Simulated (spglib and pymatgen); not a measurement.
# HoSnIr in P-62m

Space group P-62m (No. 189); a = b = 7.488 Å, c = 3.854 Å, α = β = 90.00°, γ = 120.00°

| atom | site | symmetry | x | y | z |
|---|---|---|---|---|---|
| Ho | 3g | m2m | 0.4055 | 0.4055 | 0.5000 |
| Sn | 3f | m2m | 0.0000 | 0.2623 | 0.0000 |
| Ir | 2c | -6.. | 0.3333 | 0.6667 | 0.0000 |
| Ir | 1b | -62m | 0.0000 | 0.0000 | 0.5000 |

Task: Describe the stacking of atomic layers parallel to (110) and the surface mesh of an ideal cut.

Result: Surface mesh 3.854 Å × 12.969 Å, angle 90.0°, area 49.98 Å². The stacking repeats (up to a lateral shift) every 3.744 Å. Layers (atoms within 0.1 Å grouped), per mesh:

| layer | height (Å) | atoms | gap to next (Å) |
|---|---|---|---|
| 1 | 0.00 | Sn2 | 0.80 |
| 2 | 0.80 | Sn | 0.45 |
| 3 | 1.24 | Ho2 | 0.81 |
| 4 | 2.05 | Ho | 0.71 |
| 5 | 2.76 | Ir3 | 0.98 |

The structure is the DFT-relaxed one (GGA, GGA+U or r2SCAN) of Materials Project entry mp-1079423. Analysis: spglib and pymatgen, 0.01 Å.
